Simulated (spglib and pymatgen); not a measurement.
Simulated powder pattern, Fe Kα, λ = 1.93735 Å (kinematic, ideal powder, no thermal factors, no anomalous dispersion; the 14 strongest lines at most, above 1 %, up to 2θ = 90°):

```
2θ (°)  I/Imax (%)
------  ----------
15.57           32
25.47           26
26.35           49
40.67           99
41.62          100
43.84           57
47.04           90
47.47           33
50.40           31
52.46           30
63.00           20
66.25           32
73.09           21
88.15           21
```

Which structure gives this pattern?
A) Ca3Mn3N5, P-1 (No. 2), a = 5.6910 Å, b = 6.7827 Å, c = 8.3532 Å, α = 107.39°, β = 106.14°, γ = 93.84°
B) Ca3Al3N5, P-1 (No. 2), a = 5.6276 Å, b = 6.9222 Å, c = 8.2928 Å, α = 108.31°, β = 104.48°, γ = 95.82°
C) Ca3(AlN2)2, C2/c (No. 15), a = 10.5869 Å, b = 8.2366 Å, c = 5.4964 Å, α = γ = 90.00°, β = 92.13°
D) Ca5(GaN2)2, Cmce (No. 64), a = 4.8549 Å, b = 11.1378 Å, c = 14.3046 Å, α = β = γ = 90.00°

D, Ca5(GaN2)2, Cmce (No. 64), a = 4.8549 Å, b = 11.1378 Å, c = 14.3046 Å, α = β = γ = 90.00°

Other candidates: Ca3Mn3N5, DFT-relaxed, Materials Project mp-1245445; Ca3Al3N5, DFT-relaxed, Materials Project mp-1029921; Ca3(AlN2)2, DFT-relaxed, Materials Project mp-570258.

Structure: Materials Project mp-28489, relaxed with DFT. Worked out with spglib and pymatgen to 0.01 Å.
